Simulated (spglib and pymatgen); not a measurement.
# MnCoP2: one structure

The cell below is in an arbitrary setting: basis, origin, orientation and order of atoms are not standard.

```
MnCoP2
1.0
    3.25094    -5.68653     0.00000
    3.25094     5.68653     5.06581
    0.00000     5.68653     5.06581
Co Mn P
2 2 4
Direct
  0.45681   0.33353   0.90296
  0.05959   0.73075   0.00574
  0.05234   0.23800   0.99909
  0.46526   0.82508   0.91201
  0.49999   0.29035   0.25741
  0.86738   0.42296   0.00561
  0.63895   0.15139   0.89637
  0.03318   0.25716   0.67141
```

**Question.** Determine the space group and list the independent atoms.

**Answer.** Orthorhombic, point group mm2, Pearson symbol oP8; the primitive cell holds 8 atoms. Sites, in one of the equivalent choices of origin:

Space group Pmc2₁ (No. 26); a = 3.251 Å, b = 5.687 Å, c = 5.066 Å, α = 90.00°, β = 90.00°, γ = 90.00°

```tsv
atom	site	symmetry	x	y	z
Mn	2a	m..	0.0000	0.4565	0.4996
Co	2b	m..	0.5000	0.0514	0.4990
P	2b	m..	0.5000	0.6805	0.3103
P	2a	m..	0.0000	0.1671	0.1911
```

Structure: Materials Project mp-1221679, relaxed with DFT. Worked out with spglib and pymatgen to 0.01 Å.
